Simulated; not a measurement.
## Refining one setting for Rb3Br2Cl (I4/mmm, 6 atoms in the cell)

```
Rb3Br2Cl
1.0
   -2.37296     2.37296    10.04467
    2.37296    -2.37296    10.04467
    2.37296     2.37296   -10.04467
Rb Br Cl
3 2 1
Direct
  0.66364   0.66364   0.00000
  0.33636   0.33636   0.00000
  0.00000   0.00000   0.00000
  0.83310   0.83310   0.00000
  0.16690   0.16690   0.00000
  0.50000   0.50000   0.00000
```

Method: PBE0 (plane waves, PAW).

The starting cell comes from a database of computed structures (which also holds hypothetical and non-ambient phases and stackings), without a prior relaxation at this level. Its lattice was rescaled by a random factor within 2.5 % of one. The program's pressure includes its estimate of the finite-basis (Pulay) stress.

Held fixed: basis.ecutwfc = 420 eV; hamiltonian.xc = pbe0; hamiltonian.pseudopotentials = {kind: paw}, with the files named one by one; scf.occupations.method = fixed.

ΔF is the free energy per atom less that of the last row (4 4 4).

| kpoints.mp_grid.grid | ΔF (meV/atom) | pressure (GPa) | largest force (eV/Å) | gap on the mesh (eV) | k-points | iterations | rough core time (s) |
|---|---|---|---|---|---|---|---|
| 1 1 1 | 576.8 | 6.38 | 0.083 | 6.360 | 1 | 14 | 10 |
| 2 2 2 | 11.6 | 1.31 | 0.029 | 6.454 | 4 | 13 | 80 |
| 3 3 3 | 0.40 | 1.18 | 0.027 | 6.441 | 6 | 13 | 200 |
| 4 4 4 | 0.00 | 1.17 | 0.027 | 6.438 | 13 | 13 | 600 |

Pressure within 0.1 GPa of the last row: from kpoints.mp_grid.grid = 3 3 3 on; the one before it is off by 0.14 GPa. Only the last setting checks this, so the series should go further.

Gap on the mesh within 0.01 eV of the last row: from kpoints.mp_grid.grid = 3 3 3 on; the one before it is off by 0.015 eV. Only the last setting checks this, so the series should go further.

Gaps are taken between levels on the mesh.

Keys are those of the program.
